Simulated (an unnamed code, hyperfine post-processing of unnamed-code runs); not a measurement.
# LiMnP2H2O8: working out a paramagnetic 31P shift

A spin-polarised calculation (DFT, PBEsol+U, plane-wave PAW, default files (PAW set soft_2), collinear spin, scalar-relativistic; the unnamed code) with all Mn moments parallel (S = 2 each) puts a spin density ρ↑ − ρ↓ of 0.2898 e/Å³, counted along the moments, at one P nucleus (3 Mn through links of 129 to 137° (2) and 138° (1)). Take g = 2, spin-only moments and Θ = 0 K (a pure Curie law); γ/2π of 31P is 17.2515 MHz/T.

**Task.** Find the contact field, the hyperfine constant and the contact shift at 340 K and 250 K, supposing that the crystal is a paramagnet with these local moments at both.

1. A spin density ρ_s carries a moment density μB ρ_s, and the contact field is B_c = (2μ₀/3) μB ρ_s. For 1 e/Å³ that is 7.769 T, so B_c = 2.251 T.

2. With H = A S·I summed over the ions, A = γB_c/(2πS) = 17.2515 × 2.251 / 2 = 19.4 MHz.

3. In a field B0 the paramagnet reaches only a fraction of saturation, M/M_sat = g μB (S + 1) B0 / [3 k_B (T − Θ)]. At 340 K this is 3.9513e-03 per tesla, or 3.71 % at 9.4 T.

4. The shift is that fraction of B_c over B0, so B0 drops out: δ = 2.251 × 3.9513e-03 × 10⁶ = 8890 ppm at 340 K.

5. At 250 K it scales by (340 − Θ)/(250 − Θ) = 1.360, to 12100 ppm.

6. The sign says that the spin at the nucleus is parallel to the Mn moments, as where half-filled orbitals delocalise onto the site. Over this level and the 2 others of the session's ladder with the same moment and an open gap (any hybrids aside), the field runs from 2.20 to 2.25 T. Spin flips in this cell gave a rough Θ of 120 K, not relied on, which would scale the first shift by 1.55. Orbital and pseudocontact parts are not included.

Measured cost of this study's runs, whether or not they are used above (unnamed code, LiMnP2H2O8, 28 atoms, cutoff 420 eV), all on 4 threads of Intel Xeon Platinum 8488C (Sapphire Rapids), shared host:

| run | level | k-mesh | runs | wall time |
| --- | --- | --- | --- | --- |
| relaxation of atoms and fields at the nuclei | PBEsol+U, spin-polarised | 3×3×4 | 1 | 91 s |
| SCF and fields at the nuclei | PBEsol+U, spin-polarised | 4×3×5 | 3 | 37 to 48 s each |
| SCF and fields at the nuclei | LDA+U, spin-polarised | 4×3×5 | 1 | 35 s |
| SCF and fields at the nuclei (altered settings) | PBEsol+U, spin-polarised | 4×3×5 | 1 | 47 s |

[Hosts, paths, dates, database ids (printed as entryN), source tags and the programs' standing remarks are cut or masked in the printed files.]
